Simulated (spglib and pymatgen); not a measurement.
## BaZnCuF$_{7}$ in P2₁/c

```cif
data_Ba4Cu4F28Zn4
_chemical_formula_sum 'Ba4 Zn4 Cu4 F28'
_space_group_name_H-M_alt 'P21/c'
_space_group_IT_number 14
_space_group_name_Hall '-P 2ybc'
_cell_length_a 5.61482
_cell_length_b 9.97958
_cell_length_c 9.62970
_cell_angle_alpha 90.000
_cell_angle_beta 93.268
_cell_angle_gamma 90.000
loop_
_atom_site_label
_atom_site_type_symbol
_atom_site_symmetry_multiplicity
_atom_site_Wyckoff_symbol
_atom_site_fract_x
_atom_site_fract_y
_atom_site_fract_z
_atom_site_occupancy
Ba1 Ba 4 e 0.74050 0.18210 0.00050 1
Zn1 Zn 4 e 0.30270 0.39860 0.18920 1
Cu1 Cu 4 e 0.19440 0.11280 0.31230 1
F1 F 4 e 0.10790 0.55690 0.12220 1
F2 F 4 e 0.63930 0.45120 0.12950 1
F3 F 4 e 0.47470 0.20730 0.25180 1
F4 F 4 e 0.11140 0.04240 0.13430 1
F5 F 4 e 0.26050 0.19170 0.49790 1
F6 F 4 e 0.02210 0.27590 0.25270 1
F7 F 4 e 0.38610 0.45760 0.37660 1
```

Problem. What layers does a cut along (001) meet, and what is the surface unit cell?

Solution. Surface mesh 5.615 Å × 9.980 Å, angle 90.0°, area 56.03 Å². The stacking repeats (up to a lateral shift) every 9.614 Å. Layers (atoms within 0.1 Å grouped), per mesh:

```
layer  height (Å)   atoms  gap to next (Å)
-----  ----------  ------  ---------------
1            0.05      F4             0.59
2            0.64   Cu Zn             0.59
3            1.23      F4             0.59
4            1.82   Zn Cu             0.59
5            2.41      F4             1.22
6            3.63  F2 Ba2             1.22
7            4.86      F4             0.59
8            5.44   Cu Zn             0.59
9            6.04      F4             0.59
10           6.63   Zn Cu             0.59
11           7.21      F4             1.22
12           8.44  F2 Ba2             1.22
```

The structure is the DFT-relaxed one (GGA, GGA+U or r2SCAN) of Materials Project entry mp-1041302. Analysis: spglib and pymatgen, 0.01 Å.
